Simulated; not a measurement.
Bond stretch in SMILES O (H₂O). The O1–H3 bond (O1 also carries H; H3 carries nothing else) is pulled apart rigidly from the PBE0/def2-TZVP optimised geometry.

Methods: MRCISD+Q = FIC MRCISD+Q on CASSCF(8,6)/cc-pVDZ, frozen core run with an electronic-structure code; NEVPT4(SD) = FIC NEVPT4(SD) on CASSCF(8,6)/cc-pVDZ, frozen core; UMP2 = MP2 on UHF/cc-pVDZ, frozen core run with an electronic-structure code.

Total energies in hartree (comparable only within one method and basis):

| R / Å | MRCISD+Q | NEVPT4(SD) | UMP2 |
|---|---|---|---|
| 0.77 | -76.18125 | -76.17957 | -76.16856 |
| 0.83 | -76.21689 | -76.21523 | -76.20414 |
| 0.86 | -76.22770 | -76.22606 | -76.21492 |
| 0.91 | -76.23811 | -76.23650 | -76.22524 |
| 0.93 | -76.24014 | -76.23855 | -76.22723 |
| 0.96 | -76.24138 | -76.23981 | -76.22840 |
| 1.00 | -76.24028 | -76.23873 | -76.22716 |
| 1.01 | -76.23959 | -76.23805 | -76.22643 |
| 1.05 | -76.23555 | -76.23403 | -76.22221 |
| 1.12 | -76.22474 | -76.22327 | -76.21096 |
| 1.20 | -76.20895 | -76.20753 | -76.19445 |
| 1.30 | -76.18722 | -76.18583 | -76.17140 |
| 1.46 | -76.15338 | -76.15202 | -76.10983 |
| 1.58 | -76.13130 | -76.12993 | -76.08089 |
| 1.71 | -76.11158 | -76.11017 | -76.06400 |
| 1.93 | -76.08793 | -76.08645 | -76.05104 |
| 2.09 | -76.07710 | -76.07556 | -76.04701 |
| 2.38 | -76.06644 | -76.06483 | -76.04397 |
| 2.57 | -76.06309 | -76.06146 | -76.04316 |
| 2.84 | -76.06069 | -76.05903 | -76.04257 |
| 3.40 | -76.05911 | -76.05745 | -76.04209 |

The unrestricted determinant behind UMP2 is spin-contaminated at 1.46 to 3.40 Å (<S²> up to 1.0, against 0.00 for a pure singlet).
